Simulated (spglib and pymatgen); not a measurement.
Space group Pm-3m (No. 221); a = 3.690 Å, b = 3.690 Å, c = 3.690 Å, α = 90.00°, β = 90.00°, γ = 90.00°

| atom | site | symmetry | x | y | z |
|---|---|---|---|---|---|
| Ni | 3c | 4/mm.m | 0.0000 | 0.5000 | 0.5000 |
| Sn | 1a | m-3m | 0.0000 | 0.0000 | 0.0000 |

Task: Do the factor-group analysis of the Γ-point phonons.

Result: Point group m-3m, 4 atoms in the primitive cell, 12 modes. Γ = 3T1u + T2u. Acoustic: T1u. IR active: 2T1u. Raman active: none. Silent: T2u. (Labels as in phonopy's character tables, standard setting.)

Structure: Materials Project mp-11522, relaxed with DFT. Worked out with spglib and pymatgen to 0.01 Å.
